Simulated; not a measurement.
Excitons in H4C2SeSO2 (Pc).

The structure is monoclinic, space group Pc (No. 7). The conventional cell has a = 5.620 Å, b = 5.429 Å, c = 8.799 Å, α = 90.00°, β = 117.82°, γ = 90.00°. Nearest to H lie 1 C at 1.09 Å. Nearest to C lie 2 H at 1.09 Å and 1 S at 1.80 Å and 1 Se at 1.98 Å. C has 2 H at 1.09 Å and 1 S at 1.79 Å and 1 Se at 1.99 Å nearest. Farther neighbours and most contacts between anions are not listed.

```cif
data_structure
_symmetry_space_group_name_H-M 'P 1'
_symmetry_Int_Tables_number 1
_cell_length_a 5.6201
_cell_length_b 5.4290
_cell_length_c 8.7991
_cell_angle_alpha 90.000
_cell_angle_beta 117.819
_cell_angle_gamma 90.000
_cell_volume 237.45
loop_
_atom_site_label
_atom_site_type_symbol
_atom_site_fract_x
_atom_site_fract_y
_atom_site_fract_z
_atom_site_occupancy
H1 H 0.99033 0.74736 0.46604 1
H2 H 0.99033 0.25264 0.96604 1
H3 H 0.95267 0.49499 0.31886 1
H4 H 0.95267 0.50501 0.81886 1
H5 H 0.32426 0.92543 0.99916 1
H6 H 0.32426 0.07457 0.49916 1
H7 H 0.45788 0.11332 0.19413 1
H8 H 0.45788 0.88668 0.69413 1
C9 C 0.87196 0.66860 0.33806 1
C10 C 0.87196 0.33140 0.83806 1
C11 C 0.47136 0.94010 0.13493 1
C12 C 0.47136 0.05990 0.63493 1
Se13 Se 0.48477 0.64688 0.27412 1
Se14 Se 0.48477 0.35312 0.77412 1
S15 S 0.80801 0.88712 0.16984 1
S16 S 0.80801 0.11288 0.66984 1
O17 O 0.97948 0.10493 0.23223 1
O18 O 0.97948 0.89507 0.73223 1
O19 O 0.80183 0.75990 0.02179 1
O20 O 0.80183 0.24010 0.52179 1
```

Geometry: measured cell, ions relaxed with PBE. The runs that relaxed it are not among those shown.

A Bethe-Salpeter run (PBE orbitals; 4×4×2 mesh, bands v14 to c10, scissors 2.748 eV, screening to 150 eV, broadening 0.15 eV) has a direct gap of 5.96 eV among its transition levels and RPA ε∞ of 2.63, 2.78 and 3.00.

Question: How strongly is the lowest exciton bound, is it bright, and where is the triplet?

The lowest singlet lies at 3.985 eV, 1.971 eV below the direct gap of 5.956 eV; it is weak (under 2 % of the strongest listed), and the first strong state is at 4.769 eV. The lowest triplet lies 542 meV below the lowest singlet, which need not be its partner. Averaged over the axes and within the window, the tallest peak of ε₂ lies at 10.5 eV without the electron-hole interaction and at 9.3 eV with it (not always the same feature), and its height goes from 3.5 to 2.3; the share of the area under ε₂ that lies below the direct gap goes from 1 % (broadening alone) to 7 %. One cell of this mesh carries a screened Coulomb term of about 0.74 eV (Madelung constant of a cube times e² over ε∞ and the supercell's size, a rough estimate for this lattice), and the binding is 2.7 times that, so the term does not set it; only a second mesh can show it settled.

Limits: static screening, a rigid shift from a G0W0 run not at the basis limit; no spin-orbit coupling.

The run (G0W0 and BSE, PBE, H4C2SeSO2, 20 atoms, k-mesh 4×4×2, cutoff 420 eV, 385 empty bands, screening cutoff 150 eV, plasmon pole) took 62 s on 1 × NVIDIA H100 80GB HBM3 (shared by up to 6 runs) with 2 threads of AMD EPYC 7R13 (Zen 3), shared host.

[Paths, hosts, dates, memory and timing lines, banners, echoed tables and standing remarks are left out of the program output.]

[Logs are printed without paths, hosts, clocks, repeated set-up lines and the standing remarks that a program may print on its own settings, such as how far it seeks lower states.]

[Runs of the session that timed out or met a known fault of the program may be left out.]

[Cells called generated may have been cut or substituted from an entry of the Crystallography Open Database or the Materials Project.]

[Hosts, paths, dates, database ids (printed as entryN), source tags and the programs' standing remarks are cut or masked in the printed files.]
